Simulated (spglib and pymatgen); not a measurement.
# Zr2V3Ru in P6₃/mmc

Space group P6₃/mmc (No. 194); a = b = 5.283 Å, c = 8.189 Å, α = β = 90.00°, γ = 120.00°

| atom | site | symmetry | x | y | z |
|---|---|---|---|---|---|
| Zr | 4f | 3m. | 0.3333 | 0.6667 | 0.0598 |
| V | 6h | mm2 | 0.3377 | 0.1688 | 0.2500 |
| Ru | 2a | -3m. | 0.0000 | 0.0000 | 0.0000 |

Question: Decompose the zone-centre vibrations into irreducible representations and say which are IR or Raman active.

Answer: Point group 6/mmm, 12 atoms in the primitive cell, 36 modes. Γ = 2A1g + A2g + 2B1g + 2E1g + 3E2g + 3A2u + B1u + 3B2u + 4E1u + 3E2u. Acoustic: A2u + E1u. IR active: 2A2u + 3E1u. Raman active: 2A1g + 2E1g + 3E2g. Silent: A2g + 2B1g + B1u + 3B2u + 3E2u. (Labels as in phonopy's character tables, standard setting.)

Structure: Materials Project mp-1102307, relaxed with DFT. Analysis: spglib and pymatgen, 0.01 Å.
